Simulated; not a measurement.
# Short convergence ladders for W (Im-3m, 1 atom in the cell)

```xyz
1
Lattice="-1.5721 1.5721 1.5721 1.5721 -1.5721 1.5721 1.5721 1.5721 -1.5721" Properties=species:S:1:pos:R:3 pbc="T T T"
W      0.0000     0.0000     0.0000
```

Base method: PBE (plane waves, PAW).

Base settings: basis.ecutwfc = 420 eV; kpoints.mp_grid.grid = 15 15 15; hamiltonian.xc = pbe; hamiltonian.pseudopotentials = {kind: paw} (the program's default PAW files); scf.occupations.method = fermi_dirac; scf.occupations.width = 0.1 eV.

**The width of Gaussian smearing**

In this ladder: kpoints.mp_grid.grid = 24 24 24; scf.occupations.method = gaussian.

Narrow widths need finer meshes than wide ones, so the last steps can hold mesh noise.

```csv
scf.occupations.width,free energy less the last step's (meV/atom),energy extrapolated to zero width less the last step's (meV/atom)
1 eV,-121.12,12.09
0.5 eV,-27.48,1.56
0.3 eV,-9.14,0.52
0.2 eV,-3.76,0.10
0.1 eV,-0.77,-0.08
0.05 eV,0.00,0.00
```

Widest scf.occupations.width that holds the free energy within 2 meV/atom of the last step, with all finer ones: 0.1 eV; the step before is off by 3.8 meV/atom.

Widest scf.occupations.width that holds the energy extrapolated to zero width within 2 meV/atom of the last step, with all finer ones: 0.5 eV; the step before is off by 12 meV/atom.

The extrapolation to zero width removes most of the smearing's effect on the energy.

**The width of cold smearing**

In this ladder: kpoints.mp_grid.grid = 24 24 24; scf.occupations.method = cold.

Narrow widths need finer meshes than wide ones, so the last steps can hold mesh noise.

| scf.occupations.width | free energy less the last step's (meV/atom) |
|---|---|
| 0.5 eV | -1.80 |
| 0.3 eV | -0.84 |
| 0.2 eV | -0.41 |
| 0.1 eV | -0.11 |
| 0.05 eV | 0.00 |

Widest scf.occupations.width that holds the free energy within 0.5 meV/atom of the last step, with all finer ones: 0.2 eV; the step before is off by 0.84 meV/atom.

On the base run: the starting cell has typed, rounded lattice constants, without a prior relaxation at this level. Its lattice was rescaled by up to half a per cent. Spin polarisation is off. In the base run, with a pressure of about 12 GPa the cell is away from its equilibrium volume at this level.

Keys are those of the program.
